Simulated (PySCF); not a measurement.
SiF3Cl, SMILES F[Si](Cl)(F)F.

The structure is a stationary point at B3LYP-D3(BJ)/def2-SVP.

Calculation: r2SCAN/def2-TZVP (PySCF).

The molecule is in vacuum.

Estimate the frontier levels, gap, dipole moment and polarisability. (The exact figures need the calculation; the answer reports its results.)


* **highest occupied level**: -9.37 eV
* **lowest empty level**: -0.54 eV
* **orbital gap**: 8.83 eV
* **dipole moment**: 0.71 D
* **quadrupole, principal values (traceless, Buckingham form, about the centre of nuclear charge)**: -1.01, -1.01, 2.01 D·Å
* **mean static polarisability**: 32.0 bohr³ (4.74 Å³)
* **polarisability, principal values**: 28.7, 28.7, 38.4 bohr³
